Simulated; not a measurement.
Worked example: self-consistent single point of GaN (F-43m, 2 atoms in the cell) in the unnamed code.

Method of the run: PBE with spin-orbit coupling, PAW files (plane waves; the unnamed code).

```xyz
2
Lattice="0.0000 2.3020 2.3020 2.3020 0.0000 2.3020 2.3020 2.3020 0.0000" Properties=species:S:1:pos:R:3 pbc="T T T"
Ga     0.0000     0.0000     0.0000
N      3.4529     3.4529     3.4529
```

Reference input (self-consistent single point, DFT, PBE, plane waves, PAW files): kpoints.mp_grid.grid = 6 6 6; hamiltonian.xc = pbe; hamiltonian.pseudopotentials = {kind: paw} (the program's default PAW files); scf.occupations.method = fixed. This run's input differs from it in these lines:

Input for the unnamed code:
```diff
@@ -15,3 +15,6 @@
     paw: { folder: ./paw }
-    kind: paw
+    kind: paw_fr
+magnetization:
+  noncollinear: true
+  spin_orbit: true
 scf:
```

The program printed (abridged):

```
SCF iter   1: F=—  HF=-4168.570764 eV  |F-HF|=—  |Δ(HF+E_count)|=         —  Δρ=1.04e-1  dr2=2.26e0  dr2_m=0.00e0 (ungated)  ethr=3.10e-3  |M|=0.00e0 ∫|m|=0.00e0 μB  |m|>n=0.0e0 m-floor=0.0e0 τ_xc=0.0e0  β_m=0.30  ⟨swp⟩=4.4  Hψ=1830  notcnv=0  defer=64
all-band conjugate gradients solve this SCF's bands
preconditioner: auto → none
   [... lines left out ...]
SCF iter   6: F=—  HF=-4167.972077 eV  |F-HF|=—  |Δ(HF+E_count)|=   5.68e-5  Δρ=6.34e-5  dr2=6.24e-7  dr2_m=0.00e0 (ungated)  ethr=2.46e-7  |M|=0.00e0 ∫|m|=0.00e0 μB  |m|>n=0.0e0 m-floor=0.0e0 τ_xc=0.0e0  β_m=0.77  ⟨swp⟩=2.0  Hψ=634  notcnv=0  defer=64
SCF iter   7: F=-4167.972078 eV  HF=-4167.972078 eV  |F-HF|=8.07e-9  |Δ(HF+E_count)|=   3.18e-7  Δρ=8.31e-6  dr2=6.54e-9  dr2_m=0.00e0 (ungated)  ethr=5.56e-10  |M|=0.00e0 ∫|m|=0.00e0 μB  |m|>n=0.0e0 m-floor=0.0e0 τ_xc=0.0e0  ⟨swp⟩=9.3  Hψ=2469  notcnv=0
SCF 1 converged in 7 iterations: F = -4167.972078 eV  dr2 = 6.54e-9
Magnetization: |M| = 0.0000 μB,  M = (+0.0000, +0.0000, +0.0000) μB
Absolute magnetization: 0.0000 μB (∫|m|)
  site 0: m = (+0.0000, +0.0000, +0.0000) μB, |m| = 0.0000 μB  (R = 0.82 Å)
  site 1: m = (+0.0000, +0.0000, +0.0000) μB, |m| = 0.0000 μB  (R = 0.82 Å)
Free energy (F): -4167.972078 eV
Internal energy: -4167.972078 eV  (E = F + TS)
E sigma→0 (E₀):  -4167.972078 eV
Fermi energy:    8.710850 eV
--- Forces (eV/Å), atoms counted from 1 ---
  atom   1  Ga     0.00000000    -0.00000000    -0.00000000
  atom   2  N      0.00000000     0.00000000    -0.00000000
--- Stress (GPa, compression-positive) ---
       -5.791541      -0.000000      -0.000000
       -0.000000      -5.791541       0.000000
       -0.000000       0.000000      -5.791541
  P = ⅓ Tr σ = -5.7915 GPa (-57.915 kbar)
  The stress holds the Pulay correction. Without it, at fixed plane waves, as pw.x and ABINIT print it: P = -6.0753 GPa
```

The run converged in 7 iterations. Against the reference run the pressure hardly changes (-5.77 to -5.79 GPa) and the gap on the mesh moves little (1.309 to 1.305 eV).

The starting cell comes from a database of computed structures (which also holds hypothetical and non-ambient phases and stackings), without a prior relaxation at this level. Its lattice was rescaled by a random factor within 2.5 % of one. With a pressure of about -6 GPa the cell is away from its equilibrium volume at this level. The unnamed code's pressure includes its estimate of the finite-basis (Pulay) stress.
